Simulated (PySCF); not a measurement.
Gas-phase reaction: AlCl₂OH + Al(OH)₃ = 2 AlCl + 2 H₂O + 2 O

Method: PySCF energies (xtb for GFN2) plus ideal-gas RRHO corrections (1 bar). † marks an energy on the PBE0/def2-TZVP geometry and frequencies; other levels use their own. MP2 freezes the core. Open shells (unrestricted): O (multiplicity 3, electronic degeneracy 9); the rest are closed-shell singlets. GFN2 has no spin-polarisation term. Spin-orbit splitting is ignored; it lowers the true energy and changes the entropy of O. AlCl₂OH, Al(OH)₃: computed as isolated molecules; such fragments, hydroxides, amides, oligomers or adducts are transient or little studied in the gas. MP2 isn't extrapolated to the basis-set limit; its ΔH°(298 K) is 1601.1 kJ in def2-SVP and 1685.5 kJ in def2-TZVPP. The harmonic model lacks anharmonicity and excited electronic states, which grow with temperature; levels with a mode under 35 cm⁻¹ are left out. Warning, point group unlike the PBE0 one: AlCl₂OH (GFN2-xTB).

```json
[
 {"level": "BLYP/def2-TZVP†", "ΔE electronic, kJ": "1578", "ΔH°(298 K), kJ": "1558", "ΔS°(298 K), J/K": "529", "ΔG°(1800 K), kJ": "640"},
 {"level": "GFN2-xTB", "ΔE electronic, kJ": "2577", "ΔH°(298 K), kJ": "2560", "ΔS°(298 K), J/K": "520", "ΔG°(1800 K), kJ": "1667"},
 {"level": "HF/def2-TZVP†", "ΔE electronic, kJ": "1184", "ΔH°(298 K), kJ": "1165", "ΔS°(298 K), J/K": "529", "ΔG°(1800 K), kJ": "247"},
 {"level": "MP2/def2-TZVPP†", "ΔE electronic, kJ": "1705", "ΔH°(298 K), kJ": "1685", "ΔS°(298 K), J/K": "529", "ΔG°(1800 K), kJ": "767"},
 {"level": "PBE0/def2-SVP†", "ΔE electronic, kJ": "1587", "ΔH°(298 K), kJ": "1568", "ΔS°(298 K), J/K": "529", "ΔG°(1800 K), kJ": "649"},
 {"level": "PBE0/def2-TZVP", "ΔE electronic, kJ": "1594", "ΔH°(298 K), kJ": "1574", "ΔS°(298 K), J/K": "529", "ΔG°(1800 K), kJ": "656"},
 {"level": "LDA/def2-TZVP†", "ΔE electronic, kJ": "1881", "ΔH°(298 K), kJ": "1862", "ΔS°(298 K), J/K": "529", "ΔG°(1800 K), kJ": "944"},
 {"level": "ωB97X-V/def2-TZVP†", "ΔE electronic, kJ": "1643", "ΔH°(298 K), kJ": "1623", "ΔS°(298 K), J/K": "529", "ΔG°(1800 K), kJ": "705"}
]
```
ΔH° is lowest at HF/def2-TZVP† and highest at GFN2-xTB. No reference value is set beside these.
